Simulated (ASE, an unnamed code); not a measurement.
composition Al2Si2O7, cell Al16Si16O56, held well above this temperature first [in the run: no diffusion was seen (a glass or a viscous melt); mean temperature 2430 K (target 2270 K); density 2.30 g/cm³, volume +4 % from the start cell's], 2270 K. 24 frames were taken from MD with PBE run with the unnamed code and computed both with PBE and with the machine-learned potential CHGNet 0.3.0 in ASE.

| Property | Value |
|---|---|
| plane-wave cutoff | 420 eV |
| k-points | Γ only |
| Fermi-Dirac width | 0.196 eV |
| spin | not polarised; no spin-orbit coupling |

The cell was prepared with CHGNet: 80 FIRE steps from the random lattice; melt: 1200 steps of 1.0 fs, 3570 K, NVT (Langevin); cool: 300 steps of 1.0 fs, 3570 to 2415 K, NVT (Langevin); cool: 600 steps of 1.0 fs, 2415 to 2270 K, Langevin with a Berendsen-type barostat every 10 steps; settle: 1200 steps of 1.0 fs, 2270 K, Langevin with a Berendsen-type barostat every 10 steps; hold: 300 steps, 2270 K, NVT (Langevin) at the mean cell. DFT then ran 330 Langevin steps, with the cell rescaled towards the target pressure between stages. The network hardly rearranges on this scale, so it is still CHGNet's. The atoms began on random sites, so units and networks may differ from a laboratory melt's. On the run's last frame a denser k-mesh moved the forces by 0.007 eV/Å rms, the static pressure by -0.01 GPa and the free energy by -1 meV/atom, which is about how far such values are converged. Warnings of the run: stress scf threshold loose, symmetry auto disabled.

**Question.** Estimate the errors of the potential against DFT for these frames.

**Answer.** 
The rms force component in DFT is 2.29 eV/Å, the rms force difference, CHGNet less DFT comes out as 0.242 eV/Å and the relative force difference is 11 %. The slope of CHGNet against DFT forces is 0.99. The rms difference of relative energies is 4.2 meV/atom and the spread of DFT energies over the frames is 20.2 meV/atom. The static pressure, CHGNet less DFT comes out as -0.39 GPa. The force difference by element is Al 0.282, O 0.210, Si 0.298 eV/Å.
Forces are off by 11 % of their rms size. The potential was trained on another code's PBE and PBE+U relaxation paths of database crystals (MPtrj), so part of the difference is that of settings: a denser k-mesh moves the DFT forces of one frame by 0.007 eV/Å rms and its pressure by -0.01 GPa.
